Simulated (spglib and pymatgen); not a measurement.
Space group P6₃ (No. 173); a = b = 9.733 Å, c = 6.173 Å, α = β = 90.00°, γ = 120.00°

```json
[
 {"atom": "Sm", "site": "6c", "symmetry": "1", "x": "0.3743", "y": "0.1503", "z": "0.2738"},
 {"atom": "Al", "site": "2b", "symmetry": "3..", "x": "0.3333", "y": "0.6667", "z": "0.3491"},
 {"atom": "Co", "site": "2a", "symmetry": "3..", "x": "0.0000", "y": "0.0000", "z": "0.4374"},
 {"atom": "S", "site": "6c", "symmetry": "1", "x": "0.1270", "y": "0.2164", "z": "0.1814"},
 {"atom": "S", "site": "6c", "symmetry": "1", "x": "0.0935", "y": "0.5195", "z": "0.4977"},
 {"atom": "S", "site": "2b", "symmetry": "3..", "x": "0.6667", "y": "0.3333", "z": "0.4876"}
]
```

### Question
List all atoms of the conventional cell.

### Answer
24 atoms, in fractional coordinates:

```
atom       x       y       z
----  ------  ------  ------
Sm    0.1503  0.7760  0.7738
Sm    0.2240  0.3743  0.7738
Sm    0.3743  0.1503  0.2738
Sm    0.6257  0.8497  0.7738
Sm    0.7760  0.6257  0.2738
Sm    0.8497  0.2240  0.2738
Al    0.3333  0.6667  0.3491
Al    0.6667  0.3333  0.8491
Co    0.0000  0.0000  0.4374
Co    0.0000  0.0000  0.9374
S     0.0894  0.8730  0.1814
S     0.1270  0.2164  0.1814
S     0.2164  0.0894  0.6814
S     0.7836  0.9106  0.1814
S     0.8730  0.7836  0.6814
S     0.9106  0.1270  0.6814
S     0.0935  0.5195  0.4977
S     0.4260  0.9065  0.4977
S     0.4805  0.5740  0.4977
S     0.5195  0.4260  0.9977
S     0.5740  0.0935  0.9977
S     0.9065  0.4805  0.9977
S     0.3333  0.6667  0.9876
S     0.6667  0.3333  0.4876
```

The structure is the DFT-relaxed one (GGA, GGA+U or r2SCAN) of Materials Project entry mp-1191886. Worked out with spglib and pymatgen to 0.01 Å.
